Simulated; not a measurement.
Species: sum formula ZnNH2F (charge 0, singlet). SMILES: [NH2][Zn][F]
Structure (B3LYP-D3(BJ)/def2-TZVP minimum search):
```
N
H 1 1.0128
H 1 1.0128 2 107.63
Zn 1 1.8180 2 114.59 3 128.72
F 4 1.7549 1 175.00 2 117.43
```
Charge 0, spin multiplicity 1.

Give the harmonic wavenumbers at B3LYP-D3(BJ)/def2-TZVP (finite differences of forces, unscaled).

161, 168, 501, 594, 731, 810, 1566, 3508, 3593 cm⁻¹. Zero-point energy 16.6 kcal/mol.

From these and the geometry, give the ideal-gas thermochemistry at 298.15 K and 1 atm (rigid rotor, harmonic oscillator).

Point group Cs, rotational symmetry number 1. Rotational constants 298.8, 4.39, 4.352 GHz. S(trans) 39.73, S(rot) 21.56, S(vib) 6.60, S(elec, spin only) 0.00, S 67.9 cal/(mol K). H(298) - H(0) 3.50 kcal/mol; G - E(el) -0.1 kcal/mol.
